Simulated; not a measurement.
Gd (SMILES [Gd]), multiplicity 9 (typed; the unrestricted solution is spin-contaminated) (core potentials on Gd). Base run: HF/def2-TZVP.

Input for the program:
Input for the program:
```yaml
crystal:
  periodic: [false, false, false]
  atoms:
    - {symbol: Gd, position_ang: [0.00000000, 0.00000000, 0.00000000]}
basis:
  gaussian:
    orbitals: def2-TZVP
hamiltonian:
  xc: hf
magnetization: {spin_polarized: true, initial_magnetization: 8}
```

The base run was repeated with changes; each row names its change, and settings that it needs were set with it.

```csv
change,ΔE vs base (mEh),outcome
base,0.000,converged
"point_charge = charge:-1.0 position_ang:1.8435, 0.8967, 2.1903",-69.469,converged
"point_charge = charge:1.0 position_ang:-1.7703, -1.801, -1.6194",-83.928,converged
"point_charge = charge:0.5 position_ang:-2.4577, -1.0452, 1.3664",-19.688,converged
lower_state_search = full,0.000,converged
lower_state_search = light,0.000,converged
lower_state_search = off,59.486,another SCF solution
fitting.mean_field = def2-universal-JKFIT,0.083,converged
nuclear_model = gaussian,0.000,converged
fitting.mean_field = cc-pVTZ-JKFIT,-,input refused
forces = on,0.000,converged
```

A guess, shift, damping, solver or small numerical setting can't move a converged solution much, so rows marked as another SCF solution ended in a different state.

- fitting.mean_field = cc-pVTZ-JKFIT: ended with `Error: cc-pvtz-jkfit.bse: the basis set cc-pVTZ-JKFIT has no functions for Gd`
